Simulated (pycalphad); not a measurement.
Source of the numbers: pycalphad with the COST 507 light-alloy database (1999); pressure 1 atm. These are 1990s assessments: newer ones move some temperatures and phases. Phase fractions are per mole of atoms.

**Question.** Give the equilibrium state of Mg-6.54Al-8.72Li (at.%) at 790 K.

**Answer.** HCP_A3, fraction 0.835, with 4.6 Al, 7.9 Li at.%; LIQUID, fraction 0.165, with 16.5 Al, 13.1 Li at.%.

**Question.** Give the equilibrium state of Mg-6.54Al-8.72Li (at.%) at 510 K.

**Answer.** HCP_A3, fraction 0.885, with 0.99 Al, 3.4 Li at.%; ALLI, fraction 0.115, with 49.1 Al, 49.6 Li at.%.

Database names, with the compositions (at.%) that they take in these runs: ALLI: Li 49 Al 48 Mg 1-3. HCP_A3 is hcp.
